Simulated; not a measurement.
Consider the optical edge of Na3WO4Cl (P4/nmm).

```xyz
18
Lattice="7.5181 0.0000 0.0000 0.0000 7.5181 0.0000 0.0000 0.0000 5.3600" Properties=species:S:1:pos:R:3 pbc="T T T"
Na    3.7590    0.0000    1.9210
Na    0.0000    3.7590    3.4390
Na    5.6386    1.8795    0.0000
Na    1.8795    1.8795    0.0000
Na    1.8795    5.6386    0.0000
Na    5.6386    5.6386    0.0000
W     0.0000    0.0000    2.6800
W     3.7590    3.7590    2.6800
Cl    3.7590    0.0000    4.5131
Cl    0.0000    3.7590    0.8469
O     6.0850    0.0000    1.6020
O     3.7590    2.3260    1.6020
O     1.4331    0.0000    1.6020
O     3.7590    5.1921    1.6020
O     2.3260    3.7590    3.7580
O     0.0000    1.4331    3.7580
O     5.1921    3.7590    3.7580
O     0.0000    6.0850    3.7580
```

Geometry: measured cell, ions relaxed with PBE. The runs that relaxed it are not among those shown. Spin-orbit coupling is left out unless a run names it.

A Bethe-Salpeter run (PBE orbitals; 2×2×4 mesh, bands v30 to c10, scissors 2.162 eV, screening to 150 eV, broadening 0.15 eV) has a direct gap of 6.85 eV among its transition levels and RPA ε∞ of 2.46 and 2.47.

**Question.** Predict the lowest singlet and triplet excitons.

The lowest singlet lies at 4.270 eV, 2.578 eV below the direct gap of 6.847 eV; it is dark (under 2 % of the strongest listed), and the first strong state is at 4.275 eV. The lowest triplet lies 381 meV below the lowest singlet, which need not be its partner. Averaged over the axes and within the window, the tallest peak of ε₂ lies at 7.8 eV without the electron-hole interaction and at 12.0 eV with it (not always the same feature), and its height goes from 4.5 to 4.2; the share of the area under ε₂ that lies below the direct gap goes from 2 % (broadening alone) to 17 %. One cell of this mesh carries a screened Coulomb term of about 0.98 eV (Madelung constant of a cube times e² over ε∞ and the supercell's size, a rough estimate for this lattice), and the binding is 2.6 times that, so the term does not set it; only a second mesh can show it settled.

Limits: static screening, a rigid shift from a G0W0 run not at the basis limit; no spin-orbit coupling; coarse k mesh.

The run (G0W0 and BSE, PBE, Na3WClO4, 18 atoms, k-mesh 2×2×4, cutoff 420 eV, 492 empty bands, screening cutoff 150 eV, plasmon pole) took 53 s on 1 × NVIDIA H100 80GB HBM3 (shared by up to 6 runs) with 2 threads of AMD EPYC 7R13 (Zen 3), shared host.

[Paths, hosts, dates, memory and timing lines, banners, echoed tables and standing remarks are left out of the program output.]

[Logs are printed without paths, hosts, clocks, repeated set-up lines and the standing remarks that a program may print on its own settings, such as how far it seeks lower states.]

[Runs of the session that timed out or met a known fault of the program may be left out.]

[Cells called generated may have been cut or substituted from an entry of the Crystallography Open Database or the Materials Project.]

[Hosts, paths, dates, database ids (printed as entryN), source tags and the programs' standing remarks are cut or masked in the printed files.]
